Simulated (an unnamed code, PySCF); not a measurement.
Gas-phase reaction (SMILES): C=CCB(OC)OC + 8 [H][H] (H2) -> B (BH3) + 5 C (CH4) + 2 O (H2O); energy of full hydrogenation.

Each molecule is optimised on its own at B3LYP-D3(BJ)/def2-TZVP (unnamed code), one conformer each, not searched for the lowest. Correlated levels leave the core frozen unless marked. Spin-orbit coupling is left out. Non-relativistic. CBS(X,Y): correlation extrapolated as X^-3; Hartree-Fock from the larger set. The bracket is a focal-point correction in the basis named. Thermal terms are rigid-rotor harmonic-oscillator values from B3LYP-D3(BJ) frequencies (PySCF) at 298.15 K and 1 atm. 1 Eh = 627.5095 kcal/mol.

```tsv
species	E, RI-MP2/CBS(aug-cc-pVTZ,aug-cc-pVQZ)+[CCSD(T)-MP2]/aug-cc-pVTZ (unnamed code) (Eh)	E, wB97M-V/def2-TZVPD (unnamed code) (Eh)	H - E (Eh)	G - E (Eh)
C=CCB(OC)OC	-372.09070	-372.49922	0.17200	0.12393
[H][H] (H2)	-1.17524	-1.16077	0.01336	-0.00144
B (BH3)	-26.55177	-26.58282	0.03008	0.00872
C (CH4)	-40.46129	-40.49098	0.04840	0.02728
O (H2O)	-76.37791	-76.43347	0.02495	0.00353
```

Task: Work out ΔE and ΔH, ΔG, ΔS and the equilibrium constant at 298.15 K at the first level, then ΔH at the second.

Result: 
1. ΔE = [(-26.55177) + 5×(-40.46129) + 2×(-76.37791)] - [(-372.09070) + 8×(-1.17524)] = -0.12142 Eh = -76.2 kcal/mol at RI-MP2/CBS(aug-cc-pVTZ,aug-cc-pVQZ)+[CCSD(T)-MP2]/aug-cc-pVTZ.
2. The terms H - E add up to 0.04310 Eh, so ΔH = (-0.12142 + (0.04310))×627.5095 = -49.1 kcal/mol.
3. The terms G - E add up to 0.03977 Eh, so ΔG = -51.2 kcal/mol, and ΔS = (0.04310 - (0.03977))×627509.5/298.15 = 7.0 cal/(mol K).
4. log10 K = -ΔG/(RT ln 10) = 37.5, with RT ln 10 = 1.3642 kcal/mol.
5. At wB97M-V/def2-TZVPD the same steps give ΔE = -74.8 and ΔH = -47.8 kcal/mol, a shift of +1.3 from the first level.
6. These values are not checked against measurement here, since the tables used lack a sound gas-phase enthalpy of formation for at least one species.
